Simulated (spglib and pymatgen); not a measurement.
# MnF₄: one structure

A powder of MnF4 is tetragonal.

Simulated powder pattern, Co Kα, λ = 1.79026 Å (kinematic, ideal powder, no thermal factors, no anomalous dispersion; the 18 strongest lines at most, above 1 %, up to 2θ = 90°):

| 2θ (°) | I/Imax (%) |
|---|---|
| 19.20 | 58 |
| 25.32 | 100 |
| 30.28 | 22 |
| 33.04 | 65 |
| 34.60 | 25 |
| 38.49 | 22 |
| 42.52 | 20 |
| 48.99 | 44 |
| 53.43 | 12 |
| 54.51 | 11 |
| 60.05 | 8.1 |
| 65.56 | 43 |
| 69.31 | 18 |
| 70.27 | 8.8 |
| 74.24 | 7.1 |
| 79.87 | 6.6 |
| 83.69 | 6.4 |
| 84.82 | 19 |

Problem. Index the lines and give the lattice centring and cell parameters.

Solution. Centring I, a = b = 12.593 Å, c = 5.933 Å, α = β = γ = 90.00°. Lines: 19.20° (101), 25.32° (211)+(121), 30.28° (301), 33.04° (400), 34.60° (321)+(231), 38.49° (141)+(411), 42.52° (222), 48.99° (402), 53.43° (260)+(620), 54.51° (611)+(161), 60.05° (303), 65.56° (622)+(262), 69.31° (800), 70.27° (503)+(433), 74.24° (004), 79.87° (543)+(453), 83.69° (404), 84.82° (662). The structure behind the pattern has space group I4₁/a, origin choice 1 (No. 88); the lines alone need not fix it.

Coordinates from mp-541103 of the Materials Project (computed, not measured). Analysis: spglib and pymatgen, 0.01 Å.
